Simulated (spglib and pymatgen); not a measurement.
## YTl(PSe$_{3}$)$_{2}$ in P2₁

```cif
data_P4Se12Tl2Y2
_chemical_formula_sum 'Y2 Tl2 P4 Se12'
_space_group_name_H-M_alt 'P21'
_space_group_IT_number 4
_space_group_name_Hall 'P 2yb'
_cell_length_a 6.87121
_cell_length_b 7.66291
_cell_length_c 10.36290
_cell_angle_alpha 90.000
_cell_angle_beta 91.127
_cell_angle_gamma 90.000
loop_
_atom_site_label
_atom_site_type_symbol
_atom_site_symmetry_multiplicity
_atom_site_Wyckoff_symbol
_atom_site_fract_x
_atom_site_fract_y
_atom_site_fract_z
_atom_site_occupancy
Y1 Y 2 a 0.71550 0.49800 0.50200 1
Tl1 Tl 2 a 0.18370 0.22020 0.99230 1
P1 P 2 a 0.18760 0.50920 0.32450 1
P2 P 2 a 0.31030 0.72810 0.20420 1
Se1 Se 2 a 0.42450 0.30950 0.33020 1
Se2 Se 2 a 0.43160 0.30860 0.67200 1
Se3 Se 2 a 0.12940 0.63320 0.51600 1
Se4 Se 2 a 0.10000 0.93880 0.23280 1
Se5 Se 2 a 0.90870 0.41250 0.24430 1
Se6 Se 2 a 0.34720 0.63610 0.00980 1
```

Q: Do the factor-group analysis of the Γ-point phonons.

A: Point group 2, 20 atoms in the primitive cell, 60 modes. Γ = 30A + 30B. Acoustic: A + 2B. IR active: 29A + 28B. Raman active: 29A + 28B. Silent: none. (Labels as in phonopy's character tables, standard setting.)

The structure is the DFT-relaxed one (GGA, GGA+U or r2SCAN) of Materials Project entry mp-1105136. (spglib and pymatgen; tolerance 0.01 Å.)
